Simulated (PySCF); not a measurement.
Calculation: PBE-D3(BJ)/def2-TZVP // B3LYP-D3(BJ)/def2-TZVP (PySCF). Isolated molecules, 0 K electronic values unless said otherwise. 

Reference species (SMILES): `[NH2][Al][NH2]` (neutral, multiplicity 2).

```json
{
  "dipole_moment": "0.90 D",
  "highest_occupied_spin_orbital": "-4.46 eV"
}
```

Changed species: `[AlH2]` (radical fragment; the reference has radical fragment).

Give the shifts of the dipole moment and highest occupied spin orbital.

the dipole moment decreases by 0.51 D, to 0.39 D; the highest occupied spin orbital decreases by 0.18 eV, to -4.64 eV.
